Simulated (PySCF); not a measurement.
Excitations are Tamm–Dancoff values on a coarser integration grid. The basis has no diffuse functions, so Rydberg states are missing or too high.

# C$_{2}$H$_{6}$N$_{2}$O, SMILES `NC/N=C\O` (charge 0, multiplicity 1)

Method: r2SCAN-D4/def2-TZVP (PySCF).

| Property | Value |
|---|---|
| HOMO | -6.16 eV |
| dipole moment | 3.12 D |
| LUMO | -0.28 eV |
| HOMO–LUMO gap | 5.89 eV |
| S1 excitation (TDA) | 6.16 eV |
| S1 oscillator strength | 0.006 |
| T1 excitation (TDA) | 4.86 eV |
| S1–T1 gap (TDA) | 1.30 eV |
| vertical ionisation energy (Delta-SCF) | 9.32 eV |
| total energy | -7197.43 eV |
| cost | around 12 core-minutes (rough) |

```xyz
11

N     -0.9205     0.8353     0.1849
C     -0.7758    -0.5853    -0.2257
N      0.5447    -0.9426    -0.6800
C      1.5639    -0.3979    -0.1478
O      1.6099     0.5579     0.7910
H     -0.9291     1.4320    -0.6373
H     -1.8021     0.9756     0.6674
H     -1.4857    -0.8474    -1.0183
H     -1.0281    -1.1947     0.6521
H      2.5589    -0.7138    -0.4600
H      0.6640     0.8809     0.8736
```
